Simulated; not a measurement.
Reaction: C5H6 (SMILES C1=CCC=C1) → C5H6 (SMILES C#CC(=C)C)
Each species at its own B3LYP-D3(BJ)/def2-TZVP minimum.

Total energies in hartree. Radicals and triplets start from unrestricted determinants; spin-orbit coupling is neglected. Correlated methods leave the cores frozen. No relativity. The restricted determinant of C5H6 (C1=CCC=C1, singlet) is unstable towards broken spin symmetry in at least one set run. The restricted determinant of C5H6 (C#CC(=C)C, singlet) is unstable towards broken spin symmetry in at least one set run.

| species | HF/cc-pVTZ | CCSD(T)/cc-pVTZ | HF/cc-pVQZ | CCSD(T)/cc-pVQZ | CCSD(T)/cc-pVDZ | CCSDT(Q)/cc-pVDZ |
|---|---|---|---|---|---|---|
| 1: C5H6 (SMILES C1=CCC=C1) | -192.85812 | -193.73585 | -192.87026 | -193.79157 | -193.54368 | -193.54651 |
| 2: C5H6 (SMILES C#CC(=C)C) | -192.81623 | -193.68846 | -192.82842 | -193.74369 | -193.49303 | -193.49611 |

Question: Work out the isomerisation energy (electronic) in kcal/mol: take Hartree-Fock from cc-pVQZ, extrapolate the CCSD(T) correlation energy as X^-3 (X = 3, 4), and add CCSDT(Q) - CCSD(T) in cc-pVDZ. 1 hartree = 627.51 kcal/mol.

Answer: 
Species 1: correlation (64·(-0.92131) - 27·(-0.87773))/37 = -0.95311; step -0.00283; E1 = -192.87026 + (-0.95311) + (-0.00283) = -193.82620
Species 2: correlation (64·(-0.91527) - 27·(-0.87223))/37 = -0.94668; step -0.00308; E2 = -192.82842 + (-0.94668) + (-0.00308) = -193.77818
-1·E1 +1·E2 = 0.04802 hartree = 30.1 kcal/mol.
